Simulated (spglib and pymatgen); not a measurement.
A powder of Ni2PdSe2 is tetragonal.

Simulated powder pattern, Cu Kα, λ = 1.54184 Å (kinematic, ideal powder, no thermal factors, no anomalous dispersion; the 18 strongest lines at most, above 1 %, up to 2θ = 90°):

```
2θ (°)  I/Imax (%)
------  ----------
23.75           25
29.83           78
31.67           24
34.39           58
36.03           47
37.97           80
38.48           20
41.82           58
47.02          100
48.60           56
48.66           55
50.25           23
51.75           56
66.16           22
72.50           20
86.24           20
88.67           23
89.74           24
```

Assign Miller indices and find the cell.

Centring I, a = b = 10.598 Å, c = 5.650 Å, α = β = γ = 90.00°. Lines: 23.75° (220), 29.83° (301), 31.67° (002), 34.39° (321), 36.03° (202), 37.97° (420), 38.48° (411), 41.82° (312), 47.02° (402), 48.60° (440), 48.66° (332), 50.25° (422), 51.75° (600), 66.16° (004), 72.50° (642), 86.24° (444), 88.67° (604), 89.74° (842). The structure behind the pattern has space group I4/mmm (No. 139); the lines alone need not fix it.

Structure: Materials Project mp-569983, relaxed with DFT. By spglib and pymatgen, symprec 0.01 Å.
